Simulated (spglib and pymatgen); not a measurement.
```cif
data_I4Li4O16Zn4
_chemical_formula_sum 'Li4 Zn4 I4 O16'
_space_group_name_H-M_alt 'Ama2'
_space_group_IT_number 40
_space_group_name_Hall 'A 2 -2a'
_cell_length_a 5.88631
_cell_length_b 11.00996
_cell_length_c 6.29004
_cell_angle_alpha 90.000
_cell_angle_beta 90.000
_cell_angle_gamma 90.000
loop_
_atom_site_label
_atom_site_type_symbol
_atom_site_symmetry_multiplicity
_atom_site_Wyckoff_symbol
_atom_site_fract_x
_atom_site_fract_y
_atom_site_fract_z
_atom_site_occupancy
Li1 Li 4 b 0.25000 0.06450 0.06372 1
Zn1 Zn 4 a 0.00000 0.00000 0.56260 1
I1 I 4 b 0.25000 0.28153 0.37345 1
O1 O 4 b 0.25000 0.45643 0.27721 1
O2 O 4 b 0.25000 0.08228 0.40725 1
O3 O 8 c 0.51383 0.18752 0.05549 1
```

Q: Do the factor-group analysis of the Γ-point phonons.

A: Point group mm2, 14 atoms in the primitive cell, 42 modes. Γ = 12A1 + 8A2 + 9B1 + 13B2. Acoustic: A1 + B1 + B2. IR active: 11A1 + 8B1 + 12B2. Raman active: 11A1 + 8A2 + 8B1 + 12B2. Silent: none. (Labels as in phonopy's character tables, standard setting.)

Q: Which tensor components does the point group allow?

A: 
- Point group: mm2
- Centre of inversion: no
- Chiral (Sohncke) group: no
- Spontaneous polarisation: allowed, components z
- Dielectric tensor: 3 independent; non-zero ε11, ε22, ε33
- Piezoelectric tensor: 5 independent; non-zero d15, d24, d31, d32, d33
- Elastic tensor: 9 independent; non-zero C11, C12, C13, C22, C23, C33, C44, C55, C66

(Cartesian frame: a along x, b in the xy plane; Voigt indices.)

The structure is the DFT-relaxed one (GGA, GGA+U or r2SCAN) of Materials Project entry mp-1104352. By spglib and pymatgen, symprec 0.01 Å.
